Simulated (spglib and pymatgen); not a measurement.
Simulated powder pattern, Cu Kα1, λ = 1.54056 Å (kinematic, ideal powder, no thermal factors, no anomalous dispersion; the 14 strongest lines at most, above 1 %, up to 2θ = 90°):

```json
[
 {"2θ (°)": "15.61", "I/Imax (%)": "12"},
 {"2θ (°)": "32.44", "I/Imax (%)": "15"},
 {"2θ (°)": "34.36", "I/Imax (%)": "100"},
 {"2θ (°)": "35.35", "I/Imax (%)": "39"},
 {"2θ (°)": "40.51", "I/Imax (%)": "9.6"},
 {"2θ (°)": "42.83", "I/Imax (%)": "6.8"},
 {"2θ (°)": "45.17", "I/Imax (%)": "7.5"},
 {"2θ (°)": "47.31", "I/Imax (%)": "9.3"},
 {"2θ (°)": "47.86", "I/Imax (%)": "13"},
 {"2θ (°)": "52.82", "I/Imax (%)": "8.1"},
 {"2θ (°)": "60.88", "I/Imax (%)": "16"},
 {"2θ (°)": "64.00", "I/Imax (%)": "8.7"},
 {"2θ (°)": "67.48", "I/Imax (%)": "15"},
 {"2θ (°)": "80.36", "I/Imax (%)": "8.9"}
]
```

Question: Which structure gives this pattern?
A) SmAs2Au, P4/nmm, origin choice 1 (No. 129), a = b = 4.0420 Å, c = 10.3445 Å, α = β = γ = 90.00°
B) Pr2CdAu2, P4/mbm (No. 127), a = b = 8.0633 Å, c = 3.9674 Å, α = β = γ = 90.00°
C) Sm2CdSb4, P-4m2 (No. 115), a = b = 4.2901 Å, c = 11.0240 Å, α = β = γ = 90.00°
D) Sm2CdAu2, P4/mbm (No. 127), a = b = 8.0222 Å, c = 3.7981 Å, α = β = γ = 90.00°

Answer: D, Sm2CdAu2, P4/mbm (No. 127), a = b = 8.0222 Å, c = 3.7981 Å, α = β = γ = 90.00°

Other candidates: Sm2CdSb4, DFT-relaxed, Materials Project mp-1219184; Pr2CdAu2, DFT-relaxed, Materials Project mp-1206565; SmAs2Au, DFT-relaxed, Materials Project mp-979001.

Structure: Materials Project mp-1205933, relaxed with DFT. Analysis: spglib and pymatgen, 0.01 Å.
